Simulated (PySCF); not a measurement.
Isomers of C2H5B. All species are isolated molecules in the gas phase. One relaxed conformer stands for each flexible species; it need not be the lowest. Strings in code marks are SMILES.

The T1 excitation (TDA) from two functionals at the same geometries (PBE0-D4/def2-TZVP), both in PySCF: PBE-D3(BJ)/def2-TZVP and PBE0-D4/def2-TZVP. Excitations are Tamm–Dancoff values on a coarser integration grid. The basis has no diffuse functions, so Rydberg states are missing or too high.

```json
[
 {"species": "`C1CB1`", "PBE0-D4/def2-TZVP (eV)": "3.44"},
 {"species": "`[H]/B=C/C`", "PBE0-D4/def2-TZVP (eV)": "2.47"},
 {"species": "`BC=C`", "PBE0-D4/def2-TZVP (eV)": "3.56"},
 {"species": "`B(C)=C`", "PBE0-D4/def2-TZVP (eV)": "3.07"}
]
```

### Question
What does PBE-D3(BJ)/def2-TZVP give for each?

### Answer

- `C1CB1`: 3.29
- `[H]/B=C/C`: 2.41
- `BC=C`: 3.61
- `B(C)=C`: 3.00
Over these rows, drawn at random from the members with no instability flagged (it was tested for open shells, ions and some series alone), PBE minus PBE0-D4: mean -0.06 eV, from -0.15 eV to +0.05 eV.
